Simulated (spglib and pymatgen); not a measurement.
## Rb2Ag4S3: one structure

Given:

```yaml
crystal:
  lattice:
    - [9.05588, -2.14636, 0.00000]
    - [9.05588, 2.14636, 0.00000]
    - [-3.73155, 0.00000, 11.25522]
  atoms:
    - { symbol: Rb, position: [0.18810, 0.18810, 0.84210] }
    - { symbol: Rb, position: [0.81190, 0.81190, 0.15790] }
    - { symbol: Rb, position: [0.33060, 0.33060, 0.65850] }
    - { symbol: Rb, position: [0.66940, 0.66940, 0.34150] }
    - { symbol: Ag, position: [0.41250, 0.41250, 0.99130] }
    - { symbol: Ag, position: [0.58750, 0.58750, 0.00870] }
    - { symbol: Ag, position: [0.01260, 0.01260, 0.37330] }
    - { symbol: Ag, position: [0.98740, 0.98740, 0.62670] }
    - { symbol: Ag, position: [0.01960, 0.01960, 0.13110] }
    - { symbol: Ag, position: [0.98040, 0.98040, 0.86890] }
    - { symbol: Ag, position: [0.41650, 0.41650, 0.41680] }
    - { symbol: Ag, position: [0.58350, 0.58350, 0.58320] }
    - { symbol: S, position: [0.46780, 0.46780, 0.22460] }
    - { symbol: S, position: [0.53220, 0.53220, 0.77540] }
    - { symbol: S, position: [0.13790, 0.13790, 0.54120] }
    - { symbol: S, position: [0.86210, 0.86210, 0.45880] }
    - { symbol: S, position: [0.15370, 0.15370, 0.10750] }
    - { symbol: S, position: [0.84630, 0.84630, 0.89250] }
```

Reduce this cell to its standard setting and name the space group.

Monoclinic, point group 2/m, Pearson symbol mS36; the primitive cell holds 18 atoms. Sites, in one of the equivalent choices of origin:

Space group C2/m (No. 12); a = 18.112 Å, b = 4.293 Å, c = 11.858 Å, α = 90.00°, β = 108.34°, γ = 90.00°

```tsv
atom	site	symmetry	x	y	z
Rb	4i	m	0.3119	0.5000	0.1579
Rb	4i	m	0.3306	0.0000	0.6585
Ag	4i	m	0.0875	0.5000	0.0087
Ag	4i	m	0.0126	0.0000	0.3733
Ag	4i	m	0.0196	0.0000	0.1311
Ag	4i	m	0.4165	0.0000	0.4168
S	4i	m	0.4678	0.0000	0.2246
S	4i	m	0.1379	0.0000	0.5412
S	4i	m	0.1537	0.0000	0.1075
```

Coordinates from mp-510240 of the Materials Project (computed, not measured). By spglib and pymatgen, symprec 0.01 Å.
